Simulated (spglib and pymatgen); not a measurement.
```yaml
crystal:
  lattice:
    - [3.18441, 0.00000, 0.00000]
    - [-1.59221, 2.75778, 0.00000]
    - [0.00000, 0.00000, 34.70536]
  atoms:
    - { symbol: Mo, position: [0.66667, 0.33333, 0.09420] }
    - { symbol: Mo, position: [0.66667, 0.33333, 0.46960] }
    - { symbol: Mo, position: [0.00000, 0.00000, 0.28180] }
    - { symbol: W, position: [0.00000, 0.00000, 0.65740] }
    - { symbol: S, position: [0.66667, 0.33333, 0.32650] }
    - { symbol: S, position: [0.66667, 0.33333, 0.70230] }
    - { symbol: S, position: [0.00000, 0.00000, 0.04950] }
    - { symbol: S, position: [0.00000, 0.00000, 0.42490] }
    - { symbol: S, position: [0.00000, 0.00000, 0.13890] }
    - { symbol: S, position: [0.00000, 0.00000, 0.51430] }
    - { symbol: S, position: [0.66667, 0.33333, 0.23710] }
    - { symbol: S, position: [0.66667, 0.33333, 0.61240] }
```

Give the reciprocal lattice vectors (with 2π) and the volume of the Brillouin zone.

rows in 1/Å:
```
1.9731  1.1392  0.0000
0.0000  2.2783  0.0000
0.0000  0.0000  0.1810
```

Zone volume 0.8139 Å⁻³.

How many irreducible k-points remain of a Γ-centred 12×12×1 mesh, with time reversal?

19 of 144.

Structure: Materials Project mp-1027645, relaxed with DFT. Analysis: spglib and pymatgen, 0.01 Å.
